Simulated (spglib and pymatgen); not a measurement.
An unreduced description of a crystal follows.

```
CELL_PARAMETERS angstrom
      5.01807     5.24497     0.00000
      2.37724     7.80566    -6.97897
     -2.67944     7.80566    -6.97897
ATOMIC_POSITIONS crystal
  Cu 0.07826 0.51088 0.22339
  Cu 0.07826 0.51088 0.72339
  H  0.88446 0.36918 0.05039
  H  0.26126 0.37218 0.58369
  H  0.89526 0.64958 0.86309
  H  0.27206 0.65258 0.39639
  O  0.80716 0.65298 0.80539
  O  0.14906 0.79248 0.03439
  O  0.51796 0.73608 0.32499
  O  0.08256 0.36578 0.52239
  O  0.63856 0.28568 0.12179
  O  0.88666 0.37968 0.74439
  O  0.07396 0.65598 0.92439
  O  0.26986 0.64208 0.70239
  O  0.00746 0.22928 0.41239
  O  0.34936 0.36878 0.64139
  S  0.90366 0.32198 0.65719
  S  0.25286 0.69978 0.78959
```

### Question
Reduce this cell to its standard setting and name the space group.

### Answer
Triclinic, point group -1, Pearson symbol aP18; the primitive cell holds 18 atoms. Sites, in one of the equivalent choices of origin:

Space group P-1 (No. 2); a = 5.057 Å, b = 5.245 Å, c = 7.817 Å, α = 108.98°, β = 108.00°, γ = 90.42°

```csv
atom,site,symmetry,x,y,z
Cu,1h,-1,0.5000,0.5000,0.5000
Cu,1a,-1,0.0000,0.0000,0.0000
H,2i,1,0.1773,0.5954,0.2216
H,2i,1,0.0208,0.5085,0.6853
S,2i,1,0.3916,0.0703,0.7551
O,2i,1,0.2598,0.1634,0.9074
O,2i,1,0.2947,0.8418,0.1539
O,2i,1,0.6619,0.2335,0.3268
O,2i,1,0.2874,0.1982,0.6102
O,2i,1,0.1469,0.4530,0.2759
```

Coordinates from mp-24522 of the Materials Project (computed, not measured). By spglib and pymatgen, symprec 0.01 Å.
